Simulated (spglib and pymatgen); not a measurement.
LaMnSbO: one structure

The cell below is in an arbitrary setting: basis, origin, orientation and order of atoms are not standard.

```
CELL_PARAMETERS angstrom
      1.25301     2.28405    -5.52622
     -5.87114    -6.60941    -4.06297
      4.14370     9.68043     1.56340
ATOMIC_POSITIONS crystal
  La 0.50656 0.70189 0.58742
  La 0.00656 0.93039 0.58742
  Mn 0.00656 0.81614 0.08742
  Mn 0.50656 0.81614 0.08742
  O  0.00656 0.31614 0.08742
  O  0.50656 0.31614 0.08742
  Sb 0.00656 0.50492 0.58742
  Sb 0.50656 0.12736 0.58742
```

Problem. Find the space group, the conventional cell and the occupied Wyckoff positions.

Solution. Tetragonal, point group 4/mmm, Pearson symbol tP8; the primitive cell holds 8 atoms. Sites, in one of the equivalent choices of origin:

Space group P4/nmm, origin choice 1 (No. 129); a = 4.3201 Å, b = 4.3201 Å, c = 9.7294 Å, α = 90.00°, β = 90.00°, γ = 90.00°

| atom | site | symmetry | x | y | z |
|---|---|---|---|---|---|
| La | 2c | 4mm | 0.5000 | 0.0000 | 0.1143 |
| Mn | 2b | -4m2 | 0.5000 | 0.5000 | 0.5000 |
| Sb | 2c | 4mm | 0.0000 | 0.5000 | 0.3112 |
| O | 2a | -4m2 | 0.0000 | 0.0000 | 0.0000 |

Coordinates from mp-18745 of the Materials Project (computed, not measured). By spglib and pymatgen, symprec 0.01 Å.
